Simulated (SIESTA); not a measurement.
Input and output of a relaxation of the atoms for BeO (P3m1, 4 atoms in the cell) (SIESTA).

Level of theory: GGA PBE, numerical atomic orbitals DZP, PseudoDojo PBE standard norm-conserving potentials (rewritten from UPF to PSML) (SIESTA).

The change in words: one atom moved by 0.15 angstrom; MD.TypeOfRun: default → Broyden; MD.Steps: default → 40; MD.MaxForceTol: default → 0.1 eV/Ang. Reference geometry:
```
BeO
1.0
    1.34595    -2.33125     0.00000
    1.34595     2.33125     0.00000
    0.00000     0.00000     4.36686
Be O
2 2
Cartesian
  1.34595  -0.77708   2.18343
  1.34595   0.77708   0.00000
  1.34595  -0.77708   3.83410
  1.34595   0.77708   1.65067
```

Reference input (self-consistent single point, DFT, GGA PBE, numerical atomic orbitals DZP, PseudoDojo PBE standard norm-conserving potentials (rewritten from UPF to PSML)): XC.functional = GGA; XC.authors = PBE; potentials = PseudoDojo PBE standard; PAO.BasisSize = DZP; PAO.EnergyShift = 0.005 Ry; MeshCutoff = 350 Ry; kgrid.MonkhorstPack = 5 5 3; OccupationFunction = FD; ElectronicTemperature = 50 meV; PAO.Polarization.NonPerturbative = true; MaxSCFIterations = 150; SCF.Mixer.Method = Broyden. This run's input differs from it in these lines:

```diff
@@ -18,6 +18,6 @@
 %block AtomicCoordinatesAndAtomicSpecies
-     0.666666670    0.333333330    0.500000000  1
-     0.333333330    0.666666670    0.000000000  1
-     0.666666670    0.333333330    0.878000000  2
-     0.333333330    0.666666670    0.378000000  2
+     0.666667000    0.333333000    0.534350000  1
+     0.333333000    0.666667000    0.000000000  1
+     0.666667000    0.333333000    0.878000000  2
+     0.333333000    0.666667000    0.378000000  2
 %endblock AtomicCoordinatesAndAtomicSpecies
@@ -44,2 +44,5 @@
 Diag.ParallelOverK           true
+MD.TypeOfRun                 Broyden
+MD.Steps                     40
+MD.MaxForceTol               0.1 eV/Ang
 WriteForces                  true
```

Log, with long lists cut:

```
        iscf     Eharris(eV)        E_KS(eV)     FreeEng(eV)     dDmax    Ef(eV) dHmax(eV)
   scf:    1    -1632.744109    -1663.293532    -1663.293532  1.023845-14.017836  5.718723
   scf:    2    -1664.928531    -1664.195851    -1664.195851  0.116326-10.001961  3.044181
   scf:    3    -1664.639907    -1664.528139    -1664.528139  0.140625 -9.652439  1.225838
   scf:    4    -1664.539521    -1664.534933    -1664.534933  0.100742 -9.229632  0.332572
   scf:    5    -1664.535522    -1664.535338    -1664.535338  0.021810 -9.089134  0.104683
   [... 4 lines left out ...]
   scf:   10    -1664.535519    -1664.535519    -1664.535519  0.000075-12.858364  0.001825
   scf:   11    -1664.535519    -1664.535519    -1664.535519  0.000039-12.858538  0.001393
   scf:   12    -1664.535519    -1664.535519    -1664.535519  0.000028-12.858670  0.001047
   scf:   13    -1664.535519    -1664.535519    -1664.535519  0.000020-12.858761  0.000785
SCF Convergence by DM+H criterion
max |DM_out - DM_in|         :     0.0000197372
max |H_out - H_in|      (eV) :     0.0007848452
SCF cycle converged after 13 iterations

Using DM_out to compute the final energy and forces

siesta: E_KS(eV) =            -1664.5355

siesta: E_KS - E_eggbox =     -1664.5355

siesta: Atomic forces (eV/Ang):
     1   -0.000000    0.000020   -3.884410
     2   -0.000000   -0.000154    1.300717
     3   -0.000000    0.000033    1.764301
     4   -0.000000    0.000062    0.800428
   Tot   -0.000000   -0.000040   -0.018963
   Max    3.884410
   Res    1.308114    sqrt( Sum f_i^2 / 3N )
   Max    3.884410    constrained

Stress tensor Voigt[x,y,z,yz,xz,xy] (kbar):      -63.71      -64.44     -182.99        0.00       -0.00       -0.00
(Free)E + p*V (eV/cell)    -1662.7616
   [... lines left out ...]
outcell: Cell volume (Ang**3)        :     27.4042
        iscf     Eharris(eV)        E_KS(eV)     FreeEng(eV)     dDmax    Ef(eV) dHmax(eV)
siesta: FreeEng =     -1664.795154
   [... lines left out ...]
siesta:    -0.052013   -0.000000   -0.000000
siesta:    -0.000000   -0.052489    0.000000
siesta:    -0.000000    0.000000   -0.044865

siesta: Cell volume =         27.404241 Ang**3

siesta: Pressure (static):
siesta:                Solid            Molecule  Units
siesta:           0.00054227          0.00054413  Ry/Bohr**3
siesta:           0.04978906          0.04995928  eV/Ang**3
siesta:          79.77086497         80.04358509  kBar
```

The run converged. 

Summary of the result:
```
Quantity                                                 Result
------------------------------------------------  -------------
Free energy E − TS                                -1664.7952 eV
Top of the valence band (on the code's own zero)      -14.35 eV
Gap on the k-point mesh                                 7.64 eV
Pressure                                               7.98 GPa
Largest force (vector length)                        0.055 eV/Å
Relaxation steps                                              4
```

The starting cell has typed, rounded lattice constants, without a prior relaxation at this level. Its lattice was rescaled by up to half a per cent. For this run, on top of that: one atom moved by 0.15 angstrom. Values carry the incompleteness of an atom-centred basis.

Cost on one core of a shared machine: roughly 60 s.
